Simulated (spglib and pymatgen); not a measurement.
## EuTl(MoO$_{4}$)$_{2}$ in P4/nnc

Space group P4/nnc, origin choice 1 (No. 126); a = 6.369 Å, b = 6.369 Å, c = 9.638 Å, α = 90.00°, β = 90.00°, γ = 90.00°

| atom | site | symmetry | x | y | z |
|---|---|---|---|---|---|
| Eu | 2b | 422 | 0.0000 | 0.0000 | 0.5000 |
| Tl | 2a | 422 | 0.0000 | 0.0000 | 0.0000 |
| Mo | 4d | -4.. | 0.0000 | 0.5000 | 0.2500 |
| O | 16k | 1 | 0.3908 | 0.1989 | 0.1386 |

Question: What layers does a cut along (001) meet, and what is the surface unit cell?

Answer: Surface mesh 6.369 Å × 6.369 Å, angle 90.0°, area 40.57 Å². The stacking repeats (up to a lateral shift) every 9.638 Å. Layers (atoms within 0.1 Å grouped), per mesh:

```csv
layer,height (Å),atoms,formal charge,gap to next (Å)
1,0.00,Eu Tl,+4,1.34
2,1.34,O4,-8,1.07
3,2.41,Mo2,+12,1.07
4,3.48,O4,-8,1.34
5,4.82,Eu Tl,+4,1.34
6,6.15,O4,-8,1.07
7,7.23,Mo2,+12,1.07
8,8.30,O4,-8,1.34
```

With formal charges Eu +3, Tl +1, Mo +6, O -2: every repeat unit of whole layers carries a dipole, Tasker type III (polar); the ideal cut needs charge compensation.

Coordinates from mp-510531 of the Materials Project (computed, not measured). (spglib and pymatgen; tolerance 0.01 Å.)
